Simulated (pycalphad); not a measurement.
# Phase fractions of Ti-26.11Nb (wt.%)

CALPHAD calculation (pycalphad, COST 507 light-alloy database (1999)), 1 atm. The database dates from 1999; later assessments differ in places, in temperatures and in the compounds included. Amounts are mole fractions of atoms. Kinetics are ignored, which matters at the lower temperatures.

```json
[
 {"T (°C)": "1777", "LIQUID": "1.000", "BCC_A2": "-", "HCP_A3": "-"},
 {"T (°C)": "1677", "LIQUID": "-", "BCC_A2": "1.000", "HCP_A3": "-"},
 {"T (°C)": "677", "LIQUID": "-", "BCC_A2": "0.749", "HCP_A3": "0.251"},
 {"T (°C)": "577", "LIQUID": "-", "BCC_A2": "0.279", "HCP_A3": "0.721"},
 {"T (°C)": "477", "LIQUID": "-", "BCC_A2": "0.165", "HCP_A3": "0.835"},
 {"T (°C)": "377", "LIQUID": "-", "BCC_A2": "0.156", "HCP_A3": "0.844"},
 {"T (°C)": "277", "LIQUID": "-", "BCC_A2": "0.155", "HCP_A3": "0.845"}
]
```

BCC_A2 is bcc; HCP_A3 is hcp.
